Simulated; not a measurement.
Species: C4H5NO, SMILES `C=C(O)CC#N` (charge 0, multiplicity 1), formula C4H5NO.

How many basis functions does the program with frozen-core CCSD(T)/cc-pVTZ // CAM-B3LYP-D3(BJ)/def2-TZVP use, how many core orbitals are frozen, and how many electrons are correlated?

250 basis functions and 6 frozen orbitals, which leaves 32 correlated electrons. Core time is of the order of minutes.
